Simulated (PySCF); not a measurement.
Gas-phase reaction: 2 CuCl + H₂ = 2 Cu + 2 HCl

Computed with PySCF and rigid-rotor harmonic-oscillator thermochemistry at 1 bar. 'Table' is the NASA 1993 thermochemical table (part measured, part estimated). † marks an energy on the PBE0/def2-TZVP geometry and frequencies; other levels use their own. 6-31G* has spherical d functions here. Open shells (unrestricted): Cu (multiplicity 2); the rest are closed-shell singlets. B3LYP is the form with VWN-RPA correlation. Cu: all electrons, no relativistic terms. For this reaction the table lies outside the span of B3LYP, CCSD(T), M06-2X, MP2, PBE0, r2SCAN, ωB97M-V, ωB97X-V in their largest bases here; which side is off was not settled. The harmonic model lacks anharmonicity and excited electronic states, which grow with temperature; levels with a mode under 35 cm⁻¹ are left out. The table's entry may be an old estimate for CuCl (not checked at source).

```
level               ΔH°(298 K), kJ  minus table  ΔG°(2000 K), kJ
------------------  --------------  -----------  ---------------
table                        308.4            -            108.4
B3LYP/def2-TZVP†             256.1        -52.3             56.4
HF/6-31G*                    417.2        108.8            220.3
M06-2X/def2-TZVP†            270.1        -38.3             70.5
PBE/def2-TZVP†               271.8        -36.6             72.2
PBE0/def2-TZVP               264.9        -43.5             65.2
r2SCAN/def2-TZVP†            296.4        -12.0             96.7
LDA/def2-TZVP†               310.4          2.0            110.8
ωB97X-V/def2-TZVP†           302.6         -5.8            103.0
```
